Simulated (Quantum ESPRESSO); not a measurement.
```yaml
crystal:
  lattice:
    - [0.00000, 4.36058, 4.36058]
    - [4.36058, 0.00000, 4.36058]
    - [4.36058, 4.36058, 0.00000]
  atoms:
    - { symbol: K, position: [0.75000, 0.75000, 0.75000] }
    - { symbol: K, position: [0.25000, 0.25000, 0.25000] }
    - { symbol: Li, position: [0.50000, 0.50000, 0.50000] }
    - { symbol: Bi, position: [0.00000, 0.00000, 0.00000] }
    - { symbol: F, position: [0.74018, 0.25982, 0.25982] }
    - { symbol: F, position: [0.25982, 0.74018, 0.74018] }
    - { symbol: F, position: [0.25982, 0.74018, 0.25982] }
    - { symbol: F, position: [0.74018, 0.25982, 0.74018] }
    - { symbol: F, position: [0.25982, 0.25982, 0.74018] }
    - { symbol: F, position: [0.74018, 0.74018, 0.25982] }
```
Geometry: a computed entry of the Materials Project; it was not checked against measured cells. It is K2LiBiF6 in Fm-3m; whether this form has been observed was not checked. Stability against distortions was not tested.

A lattice sum over point charges, one formal value an element (K +1, Li +1, Bi +3, F -1), with no Sternheimer factor, costs far less than a self-consistent run. Taken along the main axis of each site's self-consistent tensor, it gives:

```
site                         V along that axis, point charges (a.u.)
---------------------------  ---------------------------------------
F (atoms 5, 6, 7, 8, 9, 10)                                    0.070
```

Question: How do the values of a PBE PAW density (pw.x of a modified build of Quantum ESPRESSO, JTH datasets) with the all-electron reconstruction of Petrilli and co-workers compare?

Answer: 
| site | Vzz, PAW (a.u.) | PAW over point charges |
|---|---|---|
| F | 0.506 | 7.2 |
  Cores are frozen. Against all-electron runs on small test molecules, this scheme's |Vzz| missed by −6 to +4 % (−29 % in KF) on F.
